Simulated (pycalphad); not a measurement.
All values are pycalphad results on the COST 507 light-alloy database (1999) (1 atm), not direct measurements. The database dates from 1999; later assessments differ in places, in temperatures and in the compounds included. Amounts are mole fractions of atoms.

Task: Give the equilibrium state of Sn-1.54Al (at.%) at 360 K.

Result: 
```
T = 360.00 K, P = 101325 Pa, N = 1 mol of atoms
G = -18465 J/mol, H = 1722 J/mol, S = 56.07 J/(mol K)  (SER reference)
chemical potentials (J/mol): Sn -18592, Al -10336
phase             fraction      x(Sn)      x(Al)
BCT_A5              0.9856     0.9990    0.00097
FCC_A1              0.0144   3.22e-07     1.0000
```

FCC_A1 is fcc; BCT_A5 is bct (Sn).
